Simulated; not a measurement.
**One base run on NaH (Fm-3m, 2 atoms in the cell) and variants with one or two settings moved**

```xyz
2
Lattice="0.0000 2.3864 2.3864 2.3864 0.0000 2.3864 2.3864 2.3864 0.0000" Properties=species:S:1:pos:R:3 pbc="T T T"
Na     0.0000     0.0000     0.0000
H      2.3864     2.3864     2.3864
```

Base run A: the program with PBE0, default PAW files made with PBE, self-consistent single point.

Its settings: basis.ecutwfc = 420 eV; kpoints.mp_grid.grid = 8 8 8; hamiltonian.xc = pbe0; hamiltonian.pseudopotentials = {kind: paw} (the program's default PAW files); scf.occupations.method = fixed.

The starting cell comes from a database of computed structures (which also holds hypothetical and non-ambient phases and stackings), without a prior relaxation at this level. The program's pressure includes its estimate of the finite-basis (Pulay) stress.

ΔF is the free energy per atom less that of run A. A dash stands where there is no value to compare (another energy zero or no entropy term, no result, no spin, no clean gap, or a mesh too coarse for one). Total energies depend on the potentials, the functional and any Hubbard or dispersion term, so they are compared only between runs that share all of them.

```json
[
 {"run": "A", "change": "base", "ΔF (meV/atom)": "0.00", "pressure (GPa)": "0.53", "gap on the mesh (eV)": "5.602"},
 {"run": "B", "change": "hamiltonian.xc: pbe0 → pbesol [PBEsol]", "ΔF (meV/atom)": "–", "pressure (GPa)": "0.29", "gap on the mesh (eV)": "3.625"},
 {"run": "C", "change": "hamiltonian.xc: pbe0 → hse06 [HSE06]", "ΔF (meV/atom)": "–", "pressure (GPa)": "0.51", "gap on the mesh (eV)": "4.878"},
 {"run": "D", "change": "scf.convergence.dr2_threshold: default (1e-07 eV) → 1e-12 eV", "ΔF (meV/atom)": "0.00", "pressure (GPa)": "0.53", "gap on the mesh (eV)": "5.602"},
 {"run": "E", "change": "basis.precision: default → f64", "ΔF (meV/atom)": "0.00", "pressure (GPa)": "0.53", "gap on the mesh (eV)": "5.602"},
 {"run": "F", "change": "scf.mixing.preconditioner: default (the program chose none) → kerker_dos", "ΔF (meV/atom)": "0.00", "pressure (GPa)": "0.53", "gap on the mesh (eV)": "5.602"}
]
```

Run C against A: The pressure moves little (0.53 to 0.51 GPa) and the gap on the mesh goes from 5.602 to 4.878 eV.

Run B against A: The pressure goes from 0.53 to 0.29 GPa and the gap on the mesh goes from 5.602 to 3.625 eV.

Keys are those of the program.
